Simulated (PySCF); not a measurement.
Precursor series Sc N(CH3)2-Br. Gas-phase values, no solvent. One relaxed conformer stands for each flexible species; it need not be the lowest.

The HOMO from two functionals at the same geometries (PBE-D3(BJ)/def2-SVP), both in PySCF: PBE-D3(BJ)/def2-TZVP and B3LYP-D3(BJ)/def2-TZVP. B3LYP has the VWN-RPA correlation part, as in Gaussian. 

```csv
species,B3LYP-D3(BJ)/def2-TZVP (eV)
1 of 3 N(CH3)2 replaced by Br ([Sc(N(CH3)2)2(Br)]),-6.12
2 of 3 N(CH3)2 replaced by Br,-6.88
3 of 3 N(CH3)2 replaced by Br ([Sc(Br)3]),-8.30
```

Problem. What does PBE-D3(BJ)/def2-TZVP give for each?

Solution. 
- 1 of 3 N(CH3)2 replaced by Br ([Sc(N(CH3)2)2(Br)]): -5.10
- 2 of 3 N(CH3)2 replaced by Br: -5.85
- 3 of 3 N(CH3)2 replaced by Br ([Sc(Br)3]): -7.33
Over these rows, drawn at random from the members with no instability flagged (it was tested for open shells, ions and some series alone), PBE minus B3LYP-D3(BJ): mean +1.01 eV, from +0.96 eV to +1.03 eV.
